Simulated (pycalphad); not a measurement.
**Effect of Zr content in Al-Zr**

CALPHAD calculation (pycalphad, COST 507 light-alloy database (1999)), 1 atm. The database dates from 1999; later assessments differ in places, in temperatures and in the compounds included. Phase fractions are per mole of atoms.

```
alloy             liquidus (°C)  first solid  solidus (°C)      phases at 377 °C
----------------  -------------  -----------  ------------  --------------------
Al-1.95Zr (at.%)           1171        AL3ZR           661  fcc 0.92, AL3ZR 0.08
Al-2.6Zr (at.%)            1223        AL3ZR           661  fcc 0.90, AL3ZR 0.10
Al-3.9Zr (at.%)               …        AL3ZR           661                     …
Al-5.2Zr (at.%)            1355        AL3ZR           661  fcc 0.79, AL3ZR 0.21
Al-7.8Zr (at.%)            1435        AL3ZR           661  fcc 0.69, AL3ZR 0.31
```

**Question.** Fill in the missing entries.

**Answer.** 
- Al-3.9Zr (at.%), liquidus (°C): 1299
- Al-3.9Zr (at.%), phases at 377 °C: fcc 0.84, AL3ZR 0.16

Database names, with the compositions (at.%) that they take in these runs: AL3ZR: Al 75 Zr 25.
